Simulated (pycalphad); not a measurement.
CALPHAD calculation (pycalphad, COST 507 light-alloy database (1999)), 1 atm. The data set is of 1999 and partly superseded. Amounts are mole fractions of atoms.

### Question
Give the equilibrium state of Al-3.467Zn-1.659Sn (wt.%) at 500 K.

### Answer
FCC_A1, fraction 0.996, with 3.5 Zn, 0.02 Sn wt.%; LIQUID, fraction 0.004, with 2.2 Zn, 97.4 Sn wt.%.

### Question
Give the equilibrium state of Al-3.467Zn-1.659Sn (wt.%) at 380 K.

### Answer
FCC_A1, fraction 0.996, with 3.5 Zn, <0.01 Sn wt.%; BCT_A5, fraction 0.004, with 0.14 Zn, 99.83 Sn wt.%.

FCC_A1 is fcc; BCT_A5 is bct (Sn).
